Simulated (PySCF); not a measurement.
Au(CNMe) (C₂H₃AuN), SMILES [Au+]<-[C-]#[N+]C, charge +1, multiplicity 1.

Geometry: PBE-D3(BJ)/def2-SVP. The multiplicity is an assumed one; other spin states were not compared. The isomer is the one that the SMILES or the coordinates give; other isomers of the formula were not compared. The def2 effective core potentials stand for the cores of Au; spin–orbit coupling is left out.

Computed with HF/def2-TZVPD (PySCF).

Symmetry labels are those of the subgroup Cs that the program uses (full group C3v).

Computed valence orbital energies around the gap with their symmetry:
```
orbital  symmetry  energy (eV)
-------  --------  -----------
HOMO−7         A'       -22.19
HOMO−6         A"       -19.99
HOMO−5         A'       -19.99
HOMO−4         A'       -19.06
HOMO−3         A"       -19.06
HOMO−2         A"       -17.76
HOMO−1         A'       -17.76
HOMO           A'       -17.00
LUMO           A'        -4.55
LUMO+1         A'        -2.82
LUMO+2         A"        -2.82
LUMO+3         A'        -1.72
```
